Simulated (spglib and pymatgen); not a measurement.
An unreduced description of a crystal follows.

```
CELL_PARAMETERS angstrom
     -2.96070    -0.48613     3.00277
      5.67232   -16.14555     5.97933
      9.24053   -14.01438     6.84223
ATOMIC_POSITIONS crystal
  As 0.45992 0.80442 0.47172
  As 0.95992 0.80442 0.97172
  As 0.05279 0.61867 0.87884
  As 0.55279 0.61867 0.37884
  Sn 0.65176 0.42073 0.27987
  Sn 0.36094 0.00237 0.57069
  Sn 0.86094 0.00237 0.07069
  Sn 0.15176 0.42073 0.77987
  Sr 0.25635 0.21155 0.67528
  Sr 0.75635 0.21155 0.17528
```

Problem. Determine the space group and list the independent atoms.

Solution. Trigonal, point group -3m, Pearson symbol hR5; the primitive cell holds 5 atoms. Sites, in one of the equivalent choices of origin:

Space group R-3m, hexagonal axes (No. 166); a = b = 4.245 Å, c = 26.942 Å, α = β = 90.00°, γ = 120.00°

| atom | site | symmetry | x | y | z |
|---|---|---|---|---|---|
| Sr | 3a | -3m | 0.0000 | 0.0000 | 0.0000 |
| Sn | 6c | 3m | 0.0000 | 0.0000 | 0.2092 |
| As | 6c | 3m | 0.0000 | 0.0000 | 0.4071 |

Coordinates from mp-9379 of the Materials Project (computed, not measured). (spglib and pymatgen; tolerance 0.01 Å.)
